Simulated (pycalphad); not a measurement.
CALPHAD calculation (pycalphad, COST 507 light-alloy database (1999)), 1 atm. The data set is of 1999 and partly superseded. The system is extrapolated from its subsystems; higher-order compounds may be missing. Phase fractions are per mole of atoms. Kinetics are ignored, which matters at the lower temperatures.

### Question
Give the equilibrium state of Al-5.85Cu-2.3Zn (at.%) at 580 K.

### Answer
fcc, fraction 0.829, with 0.24 Cu, 2.8 Zn at.%; ALCU_THETA, fraction 0.171, with 33.1 Cu, no Zn at.%.

### Question
Give the equilibrium state of Al-5.85Cu-2.3Zn (at.%) at 380 K.

### Answer
fcc, fraction 0.818, with 0.01 Cu, 2.0 Zn at.%; ALCU_THETA, fraction 0.175, with 33.3 Cu, no Zn at.%; hcp (Zn), fraction 0.007, with 0.02 Cu, 99.85 Zn at.%.

Database names, with the compositions (at.%) that they take in these runs: ALCU_THETA: Al 67 Cu 32. An entry "none" or "no" means that the model of the phase leaves that element out.
